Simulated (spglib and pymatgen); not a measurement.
```cif
data_B16Ir16Tb8
_chemical_formula_sum 'Tb8 B16 Ir16'
_space_group_name_H-M_alt 'Fddd :1'
_space_group_IT_number 70
_space_group_name_Hall 'F 2 2 -1d'
_cell_length_a 5.77239
_cell_length_b 9.30311
_cell_length_c 10.90828
_cell_angle_alpha 90.000
_cell_angle_beta 90.000
_cell_angle_gamma 90.000
loop_
_space_group_symop_operation_xyz
  'x, y, z'
  '-x, -y, z'
  'x, -y, -z'
  '-x, y, -z'
  '-x+1/4, -y+1/4, -z+1/4'
  'x+1/4, y+1/4, -z+1/4'
  '-x+1/4, y+1/4, z+1/4'
  'x+1/4, -y+1/4, z+1/4'
  'x, y+1/2, z+1/2'
  '-x, -y+1/2, z+1/2'
  'x, -y+1/2, -z+1/2'
  '-x, y+1/2, -z+1/2'
  '-x+1/4, -y+3/4, -z+3/4'
  'x+1/4, y+3/4, -z+3/4'
  '-x+1/4, y+3/4, z+3/4'
  'x+1/4, -y+3/4, z+3/4'
  'x+1/2, y, z+1/2'
  '-x+1/2, -y, z+1/2'
  'x+1/2, -y, -z+1/2'
  '-x+1/2, y, -z+1/2'
  '-x+3/4, -y+1/4, -z+3/4'
  'x+3/4, y+1/4, -z+3/4'
  '-x+3/4, y+1/4, z+3/4'
  'x+3/4, -y+1/4, z+3/4'
  'x+1/2, y+1/2, z'
  '-x+1/2, -y+1/2, z'
  'x+1/2, -y+1/2, -z'
  '-x+1/2, y+1/2, -z'
  '-x+3/4, -y+3/4, -z+1/4'
  'x+3/4, y+3/4, -z+1/4'
  '-x+3/4, y+3/4, z+1/4'
  'x+3/4, -y+3/4, z+1/4'
loop_
_atom_site_label
_atom_site_type_symbol
_atom_site_symmetry_multiplicity
_atom_site_Wyckoff_symbol
_atom_site_fract_x
_atom_site_fract_y
_atom_site_fract_z
_atom_site_occupancy
Tb1 Tb 8 b 0.50000 0.50000 0.50000 1
B1 B 16 f 0.00000 0.18001 0.00000 1
Ir1 Ir 16 g 0.00000 0.00000 0.12706 1
```

Task: How many optical modes are there at Γ, of which symmetry, and which show in IR and Raman spectra?

Result: Point group mmm, 10 atoms in the primitive cell, 30 modes. Γ = 2Ag + 4B1g + 4B2g + 5B3g + 2Au + 4B1u + 4B2u + 5B3u. Acoustic: B1u + B2u + B3u. IR active: 3B1u + 3B2u + 4B3u. Raman active: 2Ag + 4B1g + 4B2g + 5B3g. Silent: 2Au. (Labels as in phonopy's character tables, standard setting.)

Coordinates from mp-1079255 of the Materials Project (computed, not measured). Worked out with spglib and pymatgen to 0.01 Å.
